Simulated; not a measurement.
Consider WTe2/WTe2 (multilayer of trigonal-prismatic sheets).

The cell holds 6 atoms: 2 W and 4 Te. Its edges and angles: a = 3.443 Å, b = 3.443 Å, c = 43.900 Å, α = 90.0°, β = 90.0°, γ = 120.0°. Regions: layer 1 (WTe2), 3 atoms (1 W and 2 Te); layer 2 (WTe2), 3 atoms (1 W and 2 Te). Vacuum lies along c.

```xyz
6
Lattice="3.4430 0.0000 0.0000 -1.7215 2.9817 0.0000 0.0000 0.0000 43.9000" Properties=species:S:1:pos:R:3
W     0.0000    1.9878   18.6040
Te    1.7215    0.9939   20.4308
Te    1.7215    0.9939   16.7802
W     1.7215    0.9939   25.2960
Te    0.0000    1.9878   27.1198
Te    0.0000    1.9878   23.4692
```

The structure was relaxed with PBEsol-D3(BJ). The runs that relaxed it are not among those shown. Spin-orbit coupling is left out unless a run names it. PAW set soft_2, made with PBE.

Gaps computed with an electronic-structure code without a self-energy: PBEsol 0.84 eV and PBEsol+SOC 0.75 eV.

Estimate the G0W0@PBEsol gap with 9×9×1 mesh, 599 empty bands, screening to 70 eV, default PAW files.

About 1.22 eV: on its mesh the run moves the gap from 0.96 eV by +0.38 eV, and the mesh misses the edges by 0.12 eV. Spin-orbit coupling is not in that value; its −0.10 eV at the PBEsol level would bring it to about 1.13 eV. Bands and cutoff are finite, so the gap is not at the basis limit. The miss can reach some tenths of an eV and take either sign; the mesh is an error of its own. The mesh in the plane is coarse for a sheet; gap and any exciton binding can still move on denser ones. The many-body steps are scalar-relativistic: spin-orbit coupling is not in them.

Measured cost of this study's runs, whether or not they are used above (Te2W, 6 atoms, cutoff 420 eV), all on 1 × NVIDIA H100 80GB HBM3 (shared by up to 6 runs) with 3 threads of AMD EPYC 7R13 (Zen 3), shared host:

| run | level | k-mesh | empty bands | screening cutoff | frequencies | wall time |
| --- | --- | --- | --- | --- | --- | --- |
| SCF and bands | PBEsol | 6×6×1 | – | – | – | 8.1 s |
| G0W0 | PBEsol | 9×9×1 | 599 | 70 eV | contour deformation | 98 s |
| SCF and bands | PBEsol, spin-orbit | 6×6×1 | – | – | – | 11 s |

[Paths, hosts, dates, memory and timing lines, banners, echoed tables and standing remarks are left out of the program output.]

[Logs are printed without paths, hosts, clocks, repeated set-up lines and the standing remarks that a program may print on its own settings, such as how far it seeks lower states.]

[Runs of the session that timed out or met a known fault of the program may be left out.]

[Cells called generated may have been cut or substituted from an entry of the Crystallography Open Database or the Materials Project.]

[Hosts, paths, dates, database ids (printed as entryN), source tags and the programs' standing remarks are cut or masked in the printed files.]
